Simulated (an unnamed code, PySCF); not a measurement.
Bond stretch in BN, triplet. Each curve is given relative to its own lowest point near equilibrium.

```json
[
 {"R / Å": "1.12", "A": "176.9", "B": "195.8", "C": "163.4", "D": "188.6"},
 {"R / Å": "1.18", "A": "77.3", "B": "88.7", "C": "67.2", "D": "86.3"},
 {"R / Å": "1.23", "A": "29.7", "B": "36.3", "C": "22.9", "D": "35.2"},
 {"R / Å": "1.28", "A": "6.0", "B": "8.6", "C": "2.9", "D": "8.3"},
 {"R / Å": "1.32", "A": "0.0", "B": "0.0", "C": "0.0", "D": "0.0"},
 {"R / Å": "1.36", "A": "2.9", "B": "0.8", "C": "6.1", "D": "0.8"},
 {"R / Å": "1.40", "A": "12.7", "B": "8.8", "C": "19.2", "D": "8.7"},
 {"R / Å": "1.44", "A": "27.7", "B": "22.3", "C": "37.4", "D": "22.0"},
 {"R / Å": "1.53", "A": "73.5", "B": "66.3", "C": "90.3", "D": "65.4"},
 {"R / Å": "1.61", "A": "121.0", "B": "113.6", "C": "138.6", "D": "112.3"}
]
```

Energies in kJ/mol.

Question: Assign the columns to these levels of theory: CASSCF(8,8)/def2-SVP (unnamed code); unrestricted B3LYP/6-31G*, spherical d run with PySCF; the unnamed code with unrestricted CAM-B3LYP/def2-SVP; unrestricted PBE/def2-SVP (unnamed code).

Answer: A is UKS-B3LYP/6-31G*; B is CASSCF(8,8); C is UKS-CAM-B3LYP; D is UKS-PBE.

The scan ran from 1.05 to 5.31 Å; beyond the distances shown full CI changes its symmetry label. The unrestricted determinant behind UKS-CAM-B3LYP is spin-contaminated at 1.61 Å (<S²> up to 2.1, against 2.00 for a pure triplet).
